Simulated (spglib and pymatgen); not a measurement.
**NdSi2Rh3: a form to analyse**

```
CELL_PARAMETERS angstrom
      5.54357     0.00000     0.00000
     -2.77178     4.80087     0.00000
      0.00000     0.00000     3.60457
ATOMIC_POSITIONS crystal
  Nd 0.00000 0.00000 0.00000
  Si 0.66667 0.33333 0.00000
  Si 0.33333 0.66667 0.00000
  Rh 0.50000 0.00000 0.50000
  Rh 0.50000 0.50000 0.50000
  Rh 0.00000 0.50000 0.50000
```

Q: Give it as an XYZ file.

A: 
```xyz
6
Lattice="5.5436 0.0000 0.0000 -2.7718 4.8009 0.0000 0.0000 0.0000 3.6046" Properties=species:S:1:pos:R:3 pbc="T T T"
Nd     0.0000     0.0000     0.0000
Si     2.7718     1.6003     0.0000
Si     0.0000     3.2006     0.0000
Rh     2.7718     0.0000     1.8023
Rh     1.3859     2.4004     1.8023
Rh    -1.3859     2.4004     1.8023
```

Structure: Materials Project mp-29742, relaxed with DFT. (spglib and pymatgen; tolerance 0.01 Å.)
